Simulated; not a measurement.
# Ta2NCl2 MXene monolayer in a perpendicular field

What dipole does a perpendicular field induce in the Ta2NCl2 MXene monolayer? A positive field points along +c.

Method: plane-wave DFT, PBE-D3(BJ), built-in PAW.

### Step 1. Set-up

The cell holds 5 atoms: 2 Cl, 2 Ta and 1 N. Cell: a = 3.155 Å, b = 3.155 Å, c = 43.159 Å, α = 90.0°, β = 90.0°, γ = 120.0°. Vacuum lies along c.

### Step 2. Relaxing the slab

The starting cell is a guess, so the in-plane lattice and the atoms are relaxed first, with the slab cut off from its images along the normal.

input.yaml reads:

```yaml
crystal:
  lattice:
    - [3.15458, 0.0, 0.0]
    - [-1.57729, 2.7319464183, 0.0]
    - [0.0, 0.0, 43.158950228]
  atoms:
    - { symbol: Cl, position: [0.3333333333, 0.6666666667, 0.4298065616] }
    - { symbol: Ta, position: [0.6666666667, 0.3333333333, 0.4711597892], spin: 1.0 }
    - { symbol: "N", position: [0.0, 0.0, 0.5] }
    - { symbol: Ta, position: [0.3333333333, 0.6666666667, 0.5288402108], spin: 1.0 }
    - { symbol: Cl, position: [0.6666666667, 0.3333333333, 0.5701934384] }
  periodic: [true, true, false]
magnetization:
  spin_polarized: true
kpoints:
  mp_grid: { grid: [12, 12, 1] }
hamiltonian:
  xc: pbe
  dispersion: d3bj
scf:
  occupations: { method: fermi_dirac, width: 0.05 }
  convergence: { dr2_threshold: 1.0e-09 }
relax:
  f_tol: 0.004
  max_steps: 90
  cell: {}
output:
  write_potential: true
  write_density: true
  volumetric_format: npy
```

Launch:

```
$ dft run input.yaml --threads 2 --pin off --max-ram 3072MiB --backend cpu --events-out ev --progress --plain --runs-dir out
```

Numbers of over 12 decimals in the logs are rounded to 6 here.

Output:

```text
Warning: relax.cell: scf.convergence.dr2_threshold = 1e-9 eV is looser than the 1.93881200483e-10 eV advised for a relaxation that steers and ends on the stress (1e-10 eV for each atom of the cell: 5, times the square of relax.cell.stress_2d_tol = 0.05 N/m over 16.1 Å (the atoms' height at the walk's start and 5 Å past either face), 3.114e-2 GPa, over a crystal's default 0.05). What an SCF threshold leaves in a stress goes as its square root, and in the free energy as the threshold itself, and one threshold admits the most on a small cell: [figures from the program's tests cut] Set scf.convergence.dr2_threshold to 1.93881200483e-10 eV or tighter. [rest of the remark cut]
Engine: dft, x86_64-unknown-linux-gnu
Pseudopotentials: kind: paw
Pseudopotential: Cl, paw, valence charge 7, recommended cutoff 420 eV (normal), Cl.paw
Pseudopotential: Ta, paw, valence charge 13, recommended cutoff 420 eV (normal), Ta.paw
Pseudopotential: N, paw, valence charge 5, recommended cutoff 420 eV (normal), N.paw
Functional definition: PBE
  parameter kappa = 0.804
  parameter beta = 0.066725
  exchange = pbe_x(kappa = kappa, mu = beta*pi^2/3)
  correlation = pbe_c(beta = beta)
Crystal: 5 atoms, lattice volume = 371.950 Å³
Basis set: ecut = 420 eV, 7177 PW (Γ), exchange–correlation on 48×48×600 points (8 copies of the dense FFT grid, shifted against one another)
Bands: 29, of which v1, the nominal top of the filled ones, is band 23 counted from 1 (22 counted from 0)
Symmetry: 12 space group operations
Space group: P-3m1 (ITA 164), of the structure as read, at distance tolerance 7.2e-5 Å
Magnetic group: BNS 164.85 (UNI 1315), of the structure as read, at distance tolerance 7.2e-5 Å
k-points: 19 of 144
Non-local potential: Cl, projectors of the file, l = 0: 2, l = 1: 2, l = 2: 2
Non-local potential: Ta, projectors of the file, l = 0: 3, l = 1: 2, l = 2: 2, l = 3: 1
Non-local potential: N, projectors of the file, l = 0: 2, l = 1: 2, l = 2: 1
PAW form: soft (Blöchl's): semilocal exchange-correlation on the pseudo side does not see the compensation charge
PAW one-centre angular grid: Cl, 110 points (default); XC on 64 Gauss nodes
PAW one-centre angular grid: Ta, 590 points (default); XC on 64 Gauss nodes
PAW one-centre angular grid: N, 110 points (default); XC on 64 Gauss nodes
Initial density: superposition of atomic densities (neutral atoms: chi_scale 0, normalization atom)
Starting moments: Σ|m| = 2 μB on 2 of 5 sites
Initial wavefunctions: pseudopotential atomic-orbital guess
Functional: x = pbe(κ = 0.804, μ = 0.219515), c = pbe(β = 0.066725)
SCF iter   1: F=—  HF=-22415.062336 eV  |F-HF|=—  |Δ(HF+E_count)|=         —  Δρ=2.32e-2 (↑2.32e-2 ↓2.03e-2)  dr2=1.30e1  dr2_m=9.75e-2  M=0.970 μB ∫|m|=1.025 μB  β_m=0.30  ethr=3.10e-3  ⟨swp⟩=15.6  Hψ=8760  notcnv=0
Mixer restart at iter 1: flushing history
preconditioner: auto → LDOS  [metal: Δε(μ)=0.012 eV  Ē_g=10.553 eV  σ=0.050 eV  W_gap=0.06  n_scr=26 (ndim 8)  ℏωp=10.4 eV  f_vac=0.775  D(μ)=3.38/eV (n_scr^D=16)]
spin=Collinear: LDOS preconditioning applied to the charge; magnetization (m = ρ↑ − ρ↓) channel mixes plain (no charge-response kernel on spin).
SCF iter   2: F=—  HF=-22414.128221 eV  |F-HF|=—  |Δ(HF+E_count)|=   9.34e-1  Δρ=1.82e-2 (↑1.82e-2 ↓1.61e-2)  dr2=8.13e0  dr2_m=6.15e-2  M=0.848 μB ∫|m|=0.887 μB  β_m=0.65  ethr=3.10e-3  ⟨swp⟩=3.4  Hψ=2026  notcnv=0  defer=30
SCF iter   3: F=—  HF=-22412.701309 eV  |F-HF|=—  |Δ(HF+E_count)|=    1.43e0  Δρ=2.55e-3 (↑2.55e-3 ↓2.29e-3)  dr2=6.93e-2  dr2_m=3.48e-3  M=0.389 μB ∫|m|=0.394 μB  β_m=0.65  ethr=3.10e-3  ⟨swp⟩=5.2  Hψ=3075  notcnv=0  defer=33
SCF iter   4: F=—  HF=-22412.746916 eV  |F-HF|=—  |Δ(HF+E_count)|=         —  Δρ=1.68e-3 (↑1.51e-3 ↓1.68e-3)  dr2=1.12e-2  dr2_m=5.97e-3  M=0.180 μB ∫|m|=0.185 μB  β_m=0.65  ethr=1.54e-4  ⟨swp⟩=4.1  Hψ=2872  notcnv=0  defer=25
SCF iter   5: F=—  HF=-22412.751109 eV  |F-HF|=—  |Δ(HF+E_count)|=   4.19e-3  Δρ=9.49e-4 (↑7.86e-4 ↓9.49e-4)  dr2=2.82e-3  dr2_m=2.19e-3  M=0.115 μB ∫|m|=0.118 μB  β_m=0.83  ethr=2.50e-5  ⟨swp⟩=3.6  Hψ=2500  notcnv=0  defer=25
SCF iter   6: F=—  HF=-22412.753326 eV  |F-HF|=—  |Δ(HF+E_count)|=   2.22e-3  Δρ=2.13e-4 (↑1.74e-4 ↓2.13e-4)  dr2=3.71e-4  dr2_m=8.11e-5  M=0.026 μB ∫|m|=0.027 μB  β_m=0.83  ethr=6.27e-6  ⟨swp⟩=3.2  Hψ=2612  notcnv=0  defer=25
SCF iter   7: F=—  HF=-22412.753385 eV  |F-HF|=—  |Δ(HF+E_count)|=   5.87e-5  Δρ=8.03e-5 (↑8.03e-5 ↓6.15e-5)  dr2=3.85e-5  dr2_m=1.14e-5  M=0.010 μB ∫|m|=0.010 μB  β_m=0.83  ethr=8.24e-7  ⟨swp⟩=3.4  Hψ=2538  notcnv=0  defer=25
SCF iter   8: F=—  HF=-22412.753406 eV  |F-HF|=—  |Δ(HF+E_count)|=   2.10e-5  Δρ=3.20e-5 (↑3.20e-5 ↓2.12e-5)  dr2=4.26e-6  dr2_m=1.80e-6  M=0.004 μB ∫|m|=0.004 μB  β_m=0.91  ethr=8.54e-8  ⟨swp⟩=3.3  Hψ=2465  notcnv=0  defer=25
SCF iter   9: F=—  HF=-22412.753411 eV  |F-HF|=—  |Δ(HF+E_count)|=   4.89e-6  Δρ=7.30e-6 (↑6.91e-6 ↓7.30e-6)  dr2=7.74e-7  dr2_m=4.99e-8  M=0.001 μB ∫|m|=0.001 μB  β_m=0.83  ethr=9.46e-9  ⟨swp⟩=3.5  Hψ=2592  notcnv=0  defer=25
SCF iter  10: F=—  HF=-22412.753410 eV  |F-HF|=—  |Δ(HF+E_count)|=   7.93e-8  Δρ=1.35e-6 (↑1.35e-6 ↓1.12e-6)  dr2=1.12e-8  dr2_m=1.67e-9  M=0.000 μB ∫|m|=0.000 μB  β_m=0.86  ethr=1.72e-9  ⟨swp⟩=3.3  Hψ=2405  notcnv=0  defer=25
SCF iter  11: F=—  HF=-22412.753411 eV  |F-HF|=—  |Δ(HF+E_count)|=   1.05e-7  Δρ=3.53e-7 (↑3.53e-7 ↓3.22e-7)  dr2=1.33e-9  dr2_m=4.10e-11  M=0.000 μB ∫|m|=0.000 μB  β_m=0.85  ethr=2.49e-11  ⟨swp⟩=4.0  Hψ=2910  notcnv=0  defer=25
SCF iter  12: F=-22412.753411 eV  HF=-22412.753411 eV  |F-HF|=3.03e-9  |Δ(HF+E_count)|=   1.62e-8  Δρ=7.50e-8 (↑7.50e-8 ↓7.32e-8)  dr2=4.59e-11  dr2_m=4.80e-12  M=-0.000 μB ∫|m|=0.000 μB  ethr=2.22e-12  ⟨swp⟩=9.3  Hψ=9518  notcnv=0
WARN: the starting moments were not kept: the SCF closed with an absolute magnetisation of 3.6e-6 μB, where they sum to 2 μB in size (2 sites). That is at most 0.1 of that sum. Measured as dr2_m measures the in/out step, that magnetisation stands 1.5e-12 eV from none, at or under the dr2_threshold of 1.0e-9 eV: it is no larger than a step whose dr2_m would equal this threshold. The system may hold no moment; this SCF [...]
SCF 1 converged in 12 iterations: F = -22412.753411 eV  dr2 = 4.59e-11
  greatest PAW one-centre occupation: 0.999 electrons in one spin orbital (limit 2), on the Ta atom at site 3 (counted from 0), in its partial waves of l = 0
[...]
relax step   4: F+E_penalty+E_count = -22412.89389872 eV  Δ(F+E_penalty+E_count) = -1.705e-2 eV  max|allowed force component| = 7.421e-2 eV/Å  Δτ_max = 0.0248 Å  P = +0.259 N/m  Ω = 346.535 Å³  energy of the carried Pulay correction = +5.217e-3 eV  fix = [c, alpha, beta]  reactions: c +0.000 N/m  (8 SCF iters, accepted)
[...]
relax step   5: F+E_penalty+E_count = -22412.89415796 eV  Δ(F+E_penalty+E_count) = -2.592e-4 eV  max|allowed force component| = 2.273e-3 eV/Å  Δτ_max = 0.0028 Å  P = +0.023 N/m  Ω = 346.833 Å³  energy of the carried Pulay correction = +5.153e-3 eV  fix = [c, alpha, beta]  reactions: c +0.000 N/m  (7 SCF iters, accepted)
[...]
relax step   6: F+E_penalty+E_count = -22412.89078684 eV  Δ(F+E_penalty+E_count) = +3.371e-3 eV  max|allowed force component| = 2.430e-3 eV/Å  Δτ_max = 0.0000 Å  P = -0.065 N/m  Ω = 346.833 Å³  fix = [c, alpha, beta]  reactions: c -0.000 N/m  stress off target by 6.52e-2 N/m on what of the cell is left free  SCF on the basis re-selected at this cell (its energy is not comparable with the rows above)  (5 SCF iters)
[...]
relax step   7: F+E_penalty+E_count = -22412.89085664 eV  Δ(F+E_penalty+E_count) = -6.980e-5 eV  max|allowed force component| = 6.373e-4 eV/Å  Δτ_max = 0.0015 Å  P = +0.005 N/m  Ω = 346.580 Å³  energy of the carried Pulay correction = +5.323e-5 eV  fix = [c, alpha, beta]  reactions: c +0.000 N/m  (6 SCF iters, accepted)
iter 1 solved again at ethr=9.68e-8 eV; its pass at ethr=3.10e-3 eV (dr2=4.35e-5 eV) is discarded
SCF iter   1: F=—  HF=-22412.890812 eV  |F-HF|=—  |Δ(HF+E_count)|=         —  Δρ=8.90e-7 (↑8.90e-7 ↓8.86e-7)  dr2=2.38e-9  dr2_m=1.89e-11  M=0.000 μB ∫|m|=0.000 μB  β_m=0.65  ethr=9.68e-8  ⟨swp⟩=8.1  Hψ=15434  notcnv=0
eigensolver tolerance schedule: the retry pair's looser diagonalisation over-reported the residual by 18291.40 of it (diagonalisation noise at 1.33 of the residual, at the tolerance the schedule requests for it); recorded, not acted on — ethr = c·dr2/N_el stays at c = 1.0e-1
preconditioner: auto → LDOS  [metal: Δε(μ)=0.078 eV  Ē_g=10.055 eV  σ=0.050 eV  W_gap=0.37  n_scr=24 (ndim 8)  ℏωp=10.7 eV  f_vac=0.769  D(μ)=1.87/eV (n_scr^D=12)]
spin=Collinear: LDOS preconditioning applied to the charge; magnetization (m = ρ↑ − ρ↓) channel mixes plain (no charge-response kernel on spin).
SCF iter   2: F=—  HF=-22412.890778 eV  |F-HF|=—  |Δ(HF+E_count)|=   3.43e-5  Δρ=3.99e-7 (↑3.96e-7 ↓3.99e-7)  dr2=6.54e-10  dr2_m=5.27e-12  M=0.000 μB ∫|m|=0.000 μB  β_m=0.48  ethr=5.29e-12  ⟨swp⟩=7.3  Hψ=5406  notcnv=0
SCF iter   3: F=-22412.890778 eV  HF=-22412.890778 eV  |F-HF|=2.02e-9  |Δ(HF+E_count)|=   8.30e-9  Δρ=2.17e-7 (↑2.17e-7 ↓2.17e-7)  dr2=1.35e-10  dr2_m=2.17e-12  M=0.000 μB ∫|m|=0.000 μB  ethr=1.45e-12  ⟨swp⟩=16.5  Hψ=10038  notcnv=0
the starting moments were not kept: the SCF closed with an absolute magnetisation of 2.9e-6 μB, where they sum to 2 μB in size (2 sites). That is at most 0.1 of that sum. Measured as dr2_m measures the in/out step, that magnetisation stands 6.6e-13 eV from none, at or under the dr2_threshold of 1.0e-9 eV: it is no larger than a step whose dr2_m would equal this threshold.
SCF 8 converged in 3 iterations: F = -22412.890778 eV  dr2 = 1.35e-10
relax step   8: F+E_penalty+E_count = -22412.89077806 eV  Δ(F+E_penalty+E_count) = +7.858e-5 eV  max|allowed force component| = 6.423e-4 eV/Å  Δτ_max = 0.0000 Å  P = +0.004 N/m  Ω = 346.580 Å³  fix = [c, alpha, beta]  reactions: c +0.000 N/m  stress off target by 4.35e-3 N/m on what of the cell is left free  SCF on the basis re-selected at this cell (its energy is not comparable with the rows above)  (3 SCF iters)
basis re-selected at this cell: Δ(F+E_penalty+E_count) = +7.858e-5 eV, ΔP = -0.001 N/m vs the last step (what re-selecting the basis moved, of the pressure what is left beyond the Pulay correction that the steps carried, after the strain that the cell walked since its last selection, with what the two solves' SCF thresholds leave and, on support functions, any second-order correction that the steps lacked; it is no m [...]
WARN: The output density's exchange-correlation potential varies sharply where the density is thin. Do not read a vacuum level from v_tot or v_xc, or from such a field of the output density. On a cell that repeats whose density bears no net charge and no dipole along the vacuum's axis use v_es (v_loc + v_h of the components); under efield.dipole_correction with no amplitude use v_es + v_field, which holds any externa [...]
SCF converged after 3 iterations
Magnetization: 0.0000 μB (22.5000 up, 22.5000 down)
Absolute magnetization: 0.0000 μB (∫|ρ↑−ρ↓|, with the PAW one-centre terms)
Spin contamination: 0.0000 ħ² per cell (⟨S²⟩ above its minimum at these occupations)
Per-site moments (μB) at R_I (Å): [(-1.3971420471452126e-7, 1.051946), (4.454505181929686e-7, 0.915963), (1.465400096510312e-7, 0.915963), (4.4545051820985557e-7, 0.915963), (-1.397142047204884e-7, 1.051946)]
Free energy (F): -22412.890778 eV
Harris-Foulkes:  -22412.890778 eV  (|F-HF|=2.02e-9)
Internal energy: -22412.874846 eV  (E = F + TS)
E sigma→0 (E₀):  -22412.882812 eV
Entropy (-TS):   -0.015932 eV (-3.186 meV/atom)
Fermi energy:    -3.585509 eV
--- Per-component energies (eV) ---
  E_band       = -1095.469867
  E_kinetic    = 1193.912552
  E_local      = -192190.837197  (includes V_loc(G=0)·N_el)
  E_nonlocal   = 131.827812
  E_hartree    = 95370.774599
  E_xc         = -713.931507
  E_vxc        = -732.415890  (∫ρ·V_xc dr)
  E_paw        = -18239.494042  (= ΣΔE_a)
  E_vpaw       = -239.506776  (= ΣTr[D̂ρ^β])
  E_aug_tail   = 0.000568  (compensation charges beyond the density's cutoff)
  E_ewald      = 92036.558338
  E_disp       = -1.685967  (pairwise vdW)
  E_smearing   = -0.015932  (= −TS)
  E_closure    = -0.000000  (closes the sum)
  Σ components = -22412.890778   (vs F -22412.890778, Δ=0.00e0)
--- Forces (eV/Å), atoms counted from 1 ---
  atom   1  Cl     0.00000000    -0.00000000    -0.00064231
  atom   2  Ta    -0.00000000    -0.00000000    -0.00006985
  atom   3  N      0.00000000     0.00000000     0.00000000
  atom   4  Ta     0.00000000     0.00000000     0.00006985
  atom   5  Cl    -0.00000000     0.00000000     0.00064231
  max |Σ_I F_I| component: 9.25e-18 eV/Å
--- 2D stress c σ (N/m, compression-positive) ---
        0.004351       0.000000      -0.000000
        0.000000       0.004351      -0.000000
       -0.000000      -0.000000       0.000000
  P = ½ c Tr σ = 0.0044 N/m
--- Band table (eV; the first three rows and the last of 38) ---
  k-point 0 ↑: bands = [... 19 lower, -6.8878, -6.5354, -4.3457, -4.3457, -3.7260, -2.8126, -2.8126, -2.3593, ... 2 higher]
  k-point 1 ↑: bands = [... 19 lower, -7.0585, -6.3598, -4.7367, -4.1626, -3.5350, -3.0542, -2.7219, -2.2113, ... 2 higher]
  k-point 2 ↑: bands = [... 19 lower, -7.3958, -6.1830, -5.1735, -3.6297, -3.5207, -3.4260, -2.4826, -1.8384, ... 2 higher]
  k-point 18 ↓: bands = [... 19 lower, -9.8682, -4.4096, -3.6129, -3.6129, -3.4764, -1.5142, -1.5142, -0.2310, ... 2 higher]
  the weakly bound empty levels are not read free of the cell's end (no_gap_told)
--- Relaxed structure (6 steps of the walk, 6 accepted, 2 SCFs on fresh bases) ---
  F+E_penalty+E_count = -22412.89077806 eV   max|allowed force component| = 6.423e-4 eV/Å   (the final SCF, on the basis selected at the relaxed cell)
  cell:  # Å, volume = 346.5798 Å³
    - [3.045095, 0.0, 0]
    - [-1.522548, 2.637130, 0]
    - [0, 0, 43.158950228]
  atoms:
    - { symbol: Cl, position: [0.333333, 0.666667, 0.425770] }
    - { symbol: Ta, position: [0.666667, 0.333333, 0.468572] }
    - { symbol: N, position: [0, 0, 0.5] }
    - { symbol: Ta, position: [0.333333, 0.666667, 0.531428] }
    - { symbol: Cl, position: [0.666667, 0.333333, 0.574230] }
```

The job ended after 94 s (2 threads of Intel Xeon Platinum 8488C (Sapphire Rapids), shared host; peak memory 0.89 GiB).

Relaxation path:

```csv
step,energy less that of the first step (eV),largest force component (eV/Å),volume (Å³)
1,0.0000,0.3951,371.95
2,-0.0979,0.7274,353.49
3,-0.1234,0.5050,342.49
4,-0.1405,0.0742,346.54
5,-0.1407,0.0023,346.83
6*,-0.1374,0.0024,346.83
7,-0.1374,0.0006,346.58
8*,-0.1374,0.0006,346.58
```

Relaxation steps marked * repeat the geometry before them on a plane-wave basis chosen anew for their cell, so energy and pressure can jump there.

Forces are held to the 12 operations that the run works with; a distortion that breaks them can't arise in this run.

```csv
cell as run,before,after,change
a (Å),3.155,3.045,-3.5 %
b (Å),3.155,3.045,-3.5 %
```

The atoms that moved most (Å, along periodic axes as changes of fractional coordinates times the final cell, across vacuum about the mean position):

```csv
atom,dx,dy,dz,length
Cl5,0.000,0.000,0.174,0.174
Cl1,0.000,0.000,-0.174,0.174
Ta4,0.000,0.000,0.112,0.112
Ta2,0.000,0.000,-0.112,0.112
```

The relaxed structure:

```xyz
5
Lattice="3.0451 0.0000 0.0000 -1.5225 2.6371 0.0000 0.0000 0.0000 43.1590" Properties=species:S:1:pos:R:3
Cl    0.0000    1.7581   18.3758
Ta    1.5225    0.8790   20.2231
N     0.0000    0.0000   21.5795
Ta    0.0000    1.7581   22.9359
Cl    1.5225    0.8790   24.7832
```

Numbers from this step:

```yaml
energy_at_zero_smearing: -22412.8828 eV
```

The lattice constant a goes from 3.155 to 3.045 Å.

[end of part 1 of 2]

[Logs are printed without paths, hosts, clocks, repeated set-up lines and the standing remarks that a program may print on its own settings, such as how far it seeks lower states.]

[Hosts, paths, dates, database ids (printed as entryN), source tags and the programs' standing remarks are cut or masked in the printed files.]

[Maps of the electrostatic potential energy from the program leave out the sawtooth potential of an applied field or a dipole correction, so their vacuum need not be flat; planar profiles and work functions include it.]
